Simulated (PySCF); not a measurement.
HMoO, SMILES [Mo][OH] (connectivity only; charge and spin as stated), neutral, multiplicity 6. Geometry: PBE0-D3(BJ)/def2-TZVPD. The spin state was assumed, not searched. The def2 effective core potentials stand for the cores of Mo; spin–orbit coupling is left out.

Calculation: PBE0-D3(BJ)/def2-TZVPD (PySCF).

Harmonic wavenumbers (cm⁻¹): 641, 698, 3851. Rotational constants (GHz): 768.5, 9.174, 9.066; symmetry number 1.

Work out the zero-point energy and the ideal-gas rigid-rotor harmonic-oscillator thermochemistry at 298.15 K and 1 atm.

ZPE = ½ Σ hcν = ½ × 5190 cm⁻¹ = 31.04 kJ/mol. H − E(el) = 41.62 kJ/mol. Entropy in J/(mol K): translation 167.70, rotation 80.16, vibration 2.90, spin 14.90, total 265.66. G − E(el) = -37.58 kJ/mol. Cp = 40.70 J/(mol K).
